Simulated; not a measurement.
Reaction (SMILES): [SiH2]=[SiH2] → [SiH2]=[SiH2] as triplet, charge 0
Each molecule is optimised on its own at B3LYP-D3(BJ)/def2-TZVP. Unstable Hartree-Fock reference: [SiH2]=[SiH2]. A spin state is the lowest found, not a proven ground state.

Wanted: adiabatic triplet-singlet gap (electronic energy difference), in kcal/mol. Valence correlation only, unless marked. UHF or UKS for open shells. Spin-orbit coupling is left out. No relativistic terms. FCI takes restricted orbitals. Basis-set limits of correlation are two-point, X^-3; Hartree-Fock from the larger set. [CCSD(T)-MP2]/basis is that difference in the basis named.

```csv
level,program,adiabatic triplet-singlet gap (kcal/mol)
PBE0/def2-SVP,unnamed code,18.8
PBE0-D4/def2-TZVP,unnamed code + dftd4,18.5
B2GP-PLYP-D4/def2-TZVPD,unnamed code + dftd4,(withheld)
CCSD/cc-pV(D+d)Z,unnamed code,19.7
FCI/STO-3G,unnamed code,23.1
"RI-MP2/CBS(aug-cc-pV(T+d)Z,aug-cc-pV(Q+d)Z)+[CCSD(T)-MP2]/aug-cc-pV(T+d)Z",unnamed code,(withheld)
```

Fill in the missing entries.


- B2GP-PLYP-D4/def2-TZVPD, adiabatic triplet-singlet gap (kcal/mol): 21.5
- RI-MP2/CBS(aug-cc-pV(T+d)Z,aug-cc-pV(Q+d)Z)+[CCSD(T)-MP2]/aug-cc-pV(T+d)Z, adiabatic triplet-singlet gap (kcal/mol): 25.1
